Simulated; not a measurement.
Dissociation curve of V(O)(OEt)3, SMILES CC[O][V](=[O])([O]CC)[O]CC, singlet. The V1–O26 bond (V1 also carries O, O, O; O26 carries nothing else) is stretched with both fragments frozen at the PBE0/def2-SVP optimised geometry.

Level of theory: unrestricted PBE0/def2-SVP run with an electronic-structure code.

### Question
Relative to R = 1.55 Å, what are the energies at R = 1.35, 1.60, 2.57, 3.28 Å?

### Answer
168.7 kJ/mol at 1.35 Å, 5.7 kJ/mol at 1.60 Å, 486.2 kJ/mol at 2.57 Å, 618.7 kJ/mol at 3.28 Å.

The unrestricted determinant behind UKS-PBE0 is spin-contaminated at 1.89 to 4.56 Å (<S²> up to 2.0, against 0.00 for a pure singlet).
